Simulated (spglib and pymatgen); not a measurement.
```
CELL_PARAMETERS angstrom
      7.52598     0.00000     0.00000
      0.00000     7.04774     0.00000
      0.00000     0.00000     5.67035
ATOMIC_POSITIONS crystal
  Sm 0.96894 0.75000 0.35156
  Sm 0.03106 0.25000 0.64844
  Sm 0.53106 0.25000 0.85156
  Sm 0.46894 0.75000 0.14844
  Ge 0.62233 0.75000 0.64830
  Ge 0.37767 0.25000 0.35170
  Ge 0.87767 0.25000 0.14830
  Ge 0.12233 0.75000 0.85170
  Pd 0.82107 0.55202 0.91158
  Pd 0.17893 0.44798 0.08842
  Pd 0.67893 0.44798 0.41158
  Pd 0.32107 0.55202 0.58842
  Pd 0.32107 0.94798 0.58842
  Pd 0.67893 0.05202 0.41158
  Pd 0.17893 0.05202 0.08842
  Pd 0.82107 0.94798 0.91158
```

Question: Convert this structure to an XYZ file.

Answer: 
```xyz
16
Lattice="7.5260 0.0000 0.0000 0.0000 7.0477 0.0000 0.0000 0.0000 5.6703" Properties=species:S:1:pos:R:3 pbc="T T T"
Sm     7.2922     5.2858     1.9935
Sm     0.2338     1.7619     3.6769
Sm     3.9967     1.7619     4.8286
Sm     3.5292     5.2858     0.8417
Ge     4.6836     5.2858     3.6761
Ge     2.8423     1.7619     1.9943
Ge     6.6053     1.7619     0.8409
Ge     0.9207     5.2858     4.8294
Pd     6.1794     3.8905     5.1690
Pd     1.3466     3.1572     0.5014
Pd     5.1096     3.1572     2.3338
Pd     2.4164     3.8905     3.3365
Pd     2.4164     6.6811     3.3365
Pd     5.1096     0.3666     2.3338
Pd     1.3466     0.3666     0.5014
Pd     6.1794     6.6811     5.1690
```

Coordinates from mp-1188088 of the Materials Project (computed, not measured). By spglib and pymatgen, symprec 0.01 Å.
